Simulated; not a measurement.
Some atoms of an NVE trajectory of Al (fcc), cell Al108, started from the crystal [in the run: it stayed crystalline; mean temperature 873 K (target 860 K); density 2.54 g/cm³, volume +6 % from the start crystal's]; time step 2.0 fs, velocity Verlet. These are PBE (plane waves, PAW) values and carry that method's errors. On the run's last frame a denser k-mesh moved the forces by 0.047 eV/Å rms, the static pressure by 0.09 GPa and the free energy by -3 meV/atom, which is about how far such values are converged.

```csv
atom,mass (u),x y z (Å),v (Å/fs),F (eV/Å)
Al18,26.982,0.26426 6.20709 5.94604,0.001043 -0.005951 0.003658,-0.1100 1.4499 -0.6541
Al37,26.982,4.22020 0.19743 -0.30696,0.005036 0.008923 -0.001466,0.8031 0.5008 0.3018
Al42,26.982,4.92380 2.22961 5.81361,0.000638 0.001907 -0.001365,-0.9963 0.2009 0.5004
Al60,26.982,6.16479 6.26706 8.02643,0.004157 0.003949 -0.001168,0.8443 0.8531 0.0183
Al65,26.982,4.68363 8.55858 3.85442,-0.006602 -0.004003 -0.000391,-0.4480 0.1545 -0.2924
Al78,26.982,8.61118 2.22754 6.04835,0.004527 0.008363 -0.002618,-0.0674 0.1572 -0.0425
Al98,26.982,8.63377 10.75936 1.99229,0.008419 -0.000474 0.004169,0.4980 0.2014 -0.6280
Al104,26.982,10.78707 10.69285 3.88925,0.002268 0.002439 0.002193,0.1470 0.2579 0.0151
```

Problem. Give their positions one step later.

Solution. x' = x + vΔt + FΔt²/(2m), with 1 eV/(Å·u) = 0.0096485 Å/fs².
| atom | x' y' z' (Å) |
|---|---|
| Al18 | 0.26626 6.19623 5.95289 |
| Al37 | 4.23084 0.21564 -0.30967 |
| Al42 | 4.92436 2.23357 5.81124 |
| Al60 | 6.17371 6.27557 8.02410 |
| Al65 | 4.67010 8.55068 3.85343 |
| Al78 | 8.62019 2.24437 6.04308 |
| Al98 | 8.65096 10.75856 2.00018 |
| Al104 | 10.79171 10.69791 3.89364 |
